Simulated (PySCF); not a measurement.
Gas-phase reaction: 3 GaH + 3 F2 → 2 GaF3 + GaH3

Computed with PySCF and rigid-rotor harmonic-oscillator thermochemistry at 1 bar. † marks an energy on the PBE0/def2-TZVP geometry and frequencies; other levels use their own. MP2 and CCSD(T) freeze the core. 6-31G* has spherical d functions here. All species are closed-shell singlets. B3LYP is the form with VWN-RPA correlation. Ga: all electrons, no relativistic terms. GaH, GaH3: computed as isolated molecules; such fragments, hydroxides, amides, oligomers or adducts are transient or little studied in the gas. MP2 isn't extrapolated to the basis-set limit. CCSD(T) isn't extrapolated to the basis-set limit.

```
level                ΔH°(298 K), kJ
-------------------  --------------
B3LYP/6-31G*                  -2104
B3LYP/def2-TZVP†              -2180
BLYP/def2-TZVP†          (withheld)
CCSD(T)/def2-TZVPP†      (withheld)
HF/6-31G*                (withheld)
MP2/def2-TZVPP†               -2461
LDA/def2-TZVP†                -2289
ωB97X-V/def2-TZVP†       (withheld)
```

Q: What belongs in the gaps?

A: 
- BLYP/def2-TZVP†, ΔH°(298 K), kJ: -2078
- CCSD(T)/def2-TZVPP†, ΔH°(298 K), kJ: -2303
- HF/6-31G*, ΔH°(298 K), kJ: -2334
- ωB97X-V/def2-TZVP†, ΔH°(298 K), kJ: -2290
